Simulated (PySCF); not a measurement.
Gas-phase reaction: 3 SiH2F + 3 SiHCl2 + 3 SiHCl = 3 SiCl3F + 2 c-Si3H6

Method: PySCF energies plus ideal-gas RRHO corrections (1 bar). † marks an energy on the PBE0/def2-TZVP geometry and frequencies; other levels use their own. MP2 and CCSD(T) freeze the core. 6-31G* has spherical d functions here. Open shells (unrestricted): SiH2F (multiplicity 2), SiHCl2 (multiplicity 2); the rest are closed-shell singlets. B3LYP is the form with VWN-RPA correlation. SiH2F, SiHCl2, SiHCl, c-Si3H6: computed as isolated molecules; such fragments, hydroxides, amides, oligomers or adducts are transient or little studied in the gas. MP2 isn't extrapolated to the basis-set limit; its ΔH°(298 K) is -1345.4 kJ in def2-SVP and -1370.8 kJ in def2-TZVPP. CCSD(T) isn't extrapolated to the basis-set limit; its ΔH°(298 K) is -1289.6 kJ in def2-SVP and -1328.5 kJ in def2-TZVPP. The harmonic model lacks anharmonicity and excited electronic states, which grow with temperature; levels with a mode under 35 cm⁻¹ are left out.

```json
[
 {"level": "B3LYP/6-31G*", "ΔE electronic, kJ": "-1251", "ΔH°(298 K), kJ": "-1219", "ΔS°(298 K), J/K": "-792", "ΔG°(2500 K), kJ": "580"},
 {"level": "BLYP/def2-TZVP†", "ΔE electronic, kJ": "-1138", "ΔH°(298 K), kJ": "-1107", "ΔS°(298 K), J/K": "-784", "ΔG°(2500 K), kJ": "670"},
 {"level": "CCSD(T)/def2-SVP†", "ΔE electronic, kJ": "-1321", "ΔH°(298 K), kJ": "-1290", "ΔS°(298 K), J/K": "-784", "ΔG°(2500 K), kJ": "487"},
 {"level": "HF/6-31G*", "ΔE electronic, kJ": "-1026", "ΔH°(298 K), kJ": "-995", "ΔS°(298 K), J/K": "-810", "ΔG°(2500 K), kJ": "852"},
 {"level": "HF/def2-TZVP†", "ΔE electronic, kJ": "-1012", "ΔH°(298 K), kJ": "-981", "ΔS°(298 K), J/K": "-784", "ΔG°(2500 K), kJ": "796"},
 {"level": "MP2/def2-TZVPP†", "ΔE electronic, kJ": "-1402", "ΔH°(298 K), kJ": "-1371", "ΔS°(298 K), J/K": "-784", "ΔG°(2500 K), kJ": "406"},
 {"level": "PBE/def2-SVP", "ΔE electronic, kJ": "-1352", "ΔH°(298 K), kJ": "-1320", "ΔS°(298 K), J/K": "-778", "ΔG°(2500 K), kJ": "441"},
 {"level": "PBE0/def2-TZVP", "ΔE electronic, kJ": "-1363", "ΔH°(298 K), kJ": "-1331", "ΔS°(298 K), J/K": "-784", "ΔG°(2500 K), kJ": "446"},
 {"level": "LDA/def2-TZVP†", "ΔE electronic, kJ": "-1549", "ΔH°(298 K), kJ": "-1517", "ΔS°(298 K), J/K": "-784", "ΔG°(2500 K), kJ": "260"},
 {"level": "ωB97M-V/def2-TZVP†", "ΔE electronic, kJ": "-1374", "ΔH°(298 K), kJ": "-1342", "ΔS°(298 K), J/K": "-784", "ΔG°(2500 K), kJ": "435"},
 {"level": "ωB97X-V/def2-TZVP†", "ΔE electronic, kJ": "-1427", "ΔH°(298 K), kJ": "-1396", "ΔS°(298 K), J/K": "-784", "ΔG°(2500 K), kJ": "381"}
]
```
ΔH° is lowest at LDA/def2-TZVP† and highest at HF/def2-TZVP†. No reference value is set beside these.
